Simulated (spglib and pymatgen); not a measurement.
# Y₅(CoTe)₂ in Cmcm

Space group Cmcm (No. 63); a = 3.944 Å, b = 15.298 Å, c = 15.014 Å, α = 90.00°, β = 90.00°, γ = 90.00°

| atom | site | symmetry | x | y | z |
|---|---|---|---|---|---|
| Y | 8f | m.. | 0.0000 | 0.0386 | 0.6230 |
| Y | 8f | m.. | 0.0000 | 0.2560 | 0.1297 |
| Y | 4c | m2m | 0.0000 | 0.6033 | 0.2500 |
| Co | 4c | m2m | 0.0000 | 0.4105 | 0.2500 |
| Co | 4c | m2m | 0.0000 | 0.1759 | 0.7500 |
| Te | 8f | m.. | 0.0000 | 0.6179 | 0.0381 |

Decompose the zone-centre vibrations into irreducible representations and say which are IR or Raman active.

Point group mmm, 18 atoms in the primitive cell, 54 modes. Γ = 9Ag + 6B1g + 3B2g + 9B3g + 3Au + 9B1u + 9B2u + 6B3u. Acoustic: B1u + B2u + B3u. IR active: 8B1u + 8B2u + 5B3u. Raman active: 9Ag + 6B1g + 3B2g + 9B3g. Silent: 3Au. (Labels as in phonopy's character tables, standard setting.)

Coordinates from mp-1207784 of the Materials Project (computed, not measured). (spglib and pymatgen; tolerance 0.01 Å.)
